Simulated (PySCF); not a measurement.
Gas-phase reaction: BF₃ + H → BH + 3 F

Computed with PySCF (xtb for GFN2) and rigid-rotor harmonic-oscillator thermochemistry at 1 bar. Table values come from the NASA 1993 polynomials. † marks an energy on the PBE0/def2-TZVP geometry and frequencies; other levels use their own. MP2 and CCSD(T) freeze the core. 6-31G* has spherical d functions here. Open shells (unrestricted): H (multiplicity 2), F (multiplicity 2, electronic degeneracy 6); the rest are closed-shell singlets. GFN2 has no spin-polarisation term. Spin-orbit splitting is ignored; it lowers the true energy and changes the entropy of F. B3LYP is the form with VWN-RPA correlation. MP2 isn't extrapolated to the basis-set limit; its ΔH°(298 K) is 1666.3 kJ in def2-SVP and 1684.0 kJ in def2-TZVPP. CCSD(T) isn't extrapolated to the basis-set limit; its ΔH°(298 K) is 1541.6 kJ in def2-SVP and 1557.4 kJ in def2-TZVPP. The harmonic model lacks anharmonicity and excited electronic states, which grow with temperature; levels with a mode under 35 cm⁻¹ are left out. The table's entry may be an old estimate for BH (not checked at source).

```csv
level,"ΔH°(298 K), kJ",minus table,"ΔG°(600 K), kJ"
table,1598.5,-,1428.7
B3LYP/6-31G*,1613.4,14.9,1441.3
CCSD(T)/def2-TZVPP†,1557.4,-41.1,1385.4
GFN2-xTB,1428.6,-169.9,1259.4
HF/def2-TZVP†,1245.7,-352.8,1073.7
M06-2X/def2-TZVP†,1623.2,24.7,1451.1
MP2/def2-SVP†,1666.3,67.8,1494.3
PBE/def2-SVP,1721.2,122.7,1549.4
LDA/def2-TZVP†,1908.2,309.7,1736.2
```
